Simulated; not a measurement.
Input and output of a self-consistent single point for SrTe (Fm-3m, 2 atoms in the cell) (unnamed code).

Computed with LDA (PW92) with spin-orbit coupling, PAW files made with PBE (plane waves; the unnamed code).

```yaml
crystal:
  lattice:
    - [0.00000, 3.38537, 3.38537]
    - [3.38537, 0.00000, 3.38537]
    - [3.38537, 3.38537, 0.00000]
  atoms:
    - { symbol: Sr, position: [0.00000, 0.00000, 0.00000] }
    - { symbol: Te, position: [0.50000, 0.50000, 0.50000] }
```

Reference input (self-consistent single point, DFT, PBE, plane waves, PAW files): kpoints.mp_grid.grid = 9 9 9; hamiltonian.xc = pbe; hamiltonian.pseudopotentials = {kind: paw} (the program's default PAW files); scf.occupations.method = fixed. This run's input differs from it in these lines:

Input for the unnamed code:
```diff
@@ -12,4 +12,7 @@
 hamiltonian:
-  xc: pbe
-  pseudopotentials: { paw: { folder: ./paw }, kind: paw }
+  xc: lda
+  pseudopotentials: { paw: { folder: ./paw }, kind: paw_fr }
+magnetization:
+  noncollinear: true
+  spin_orbit: true
 scf:
```

The program printed (abridged):

```
SCF iter   1: F=—  HF=-10278.693696 eV  |F-HF|=—  |Δ(HF+E_count)|=         —  Δρ=2.82e-2  dr2=1.09e0  dr2_m=0.00e0 (ungated)  ethr=3.10e-3  |M|=0.00e0 ∫|m|=0.00e0 μB  |m|>n=0.0e0 m-floor=0.0e0 τ_xc=0.0e0  β_m=0.30  ⟨swp⟩=11.5  Hψ=3464  notcnv=0  defer=164
all-band conjugate gradients solve this SCF's bands
preconditioner: auto → none
   [... lines left out ...]
SCF iter   7: F=—  HF=-10278.265491 eV  |F-HF|=—  |Δ(HF+E_count)|=   2.49e-7  Δρ=8.60e-6  dr2=1.26e-7  dr2_m=0.00e0 (ungated)  ethr=3.85e-10  |M|=0.00e0 ∫|m|=0.00e0 μB  |m|>n=0.0e0 m-floor=0.0e0 τ_xc=0.0e0  β_m=0.71  ⟨swp⟩=23.3  Hψ=5428  notcnv=0
SCF iter   8: F=-10278.265490 eV  HF=-10278.265490 eV  |F-HF|=5.37e-9  |Δ(HF+E_count)|=   4.76e-8  Δρ=2.08e-6  dr2=6.01e-9  dr2_m=0.00e0 (ungated)  ethr=3.85e-10  |M|=0.00e0 ∫|m|=0.00e0 μB  |m|>n=0.0e0 m-floor=0.0e0 τ_xc=0.0e0  ⟨swp⟩=4.9  Hψ=1899  notcnv=0
SCF 1 converged in 8 iterations: F = -10278.265490 eV  dr2 = 6.01e-9
Magnetization: |M| = 0.0000 μB,  M = (+0.0000, +0.0000, +0.0000) μB
Absolute magnetization: 0.0000 μB (∫|m|)
  site 0: m = (+0.0000, +0.0000, +0.0000) μB, |m| = 0.0000 μB  (R = 1.40 Å)
  site 1: m = (+0.0000, +0.0000, +0.0000) μB, |m| = 0.0000 μB  (R = 1.40 Å)
Free energy (F): -10278.265490 eV
Internal energy: -10278.265490 eV  (E = F + TS)
E sigma→0 (E₀):  -10278.265490 eV
Fermi energy:    6.201313 eV
--- Forces (eV/Å), atoms counted from 1 ---
  atom   1  Sr     0.00000000    -0.00000000    -0.00000000
  atom   2  Te    -0.00000000     0.00000000     0.00000000
--- Stress (GPa, compression-positive) ---
       -3.411333      -0.000000       0.000000
       -0.000000      -3.411333       0.000000
       -0.000000      -0.000000      -3.411333
  P = ⅓ Tr σ = -3.4113 GPa (-34.113 kbar)
  The stress holds the Pulay correction. Without it, at fixed plane waves, as pw.x and ABINIT print it: P = -3.4358 GPa
```

The run converged in 8 iterations. Against the reference run the pressure goes from -0.71 to -3.41 GPa and the gap on the mesh goes from 1.868 to 1.470 eV.

The starting cell comes from a database of computed structures (which also holds hypothetical and non-ambient phases and stackings), without a prior relaxation at this level. Its lattice was rescaled by a random factor within 2.5 % of one. With a pressure of about -3 GPa the cell is away from its equilibrium volume at this level. The unnamed code's pressure includes its estimate of the finite-basis (Pulay) stress.
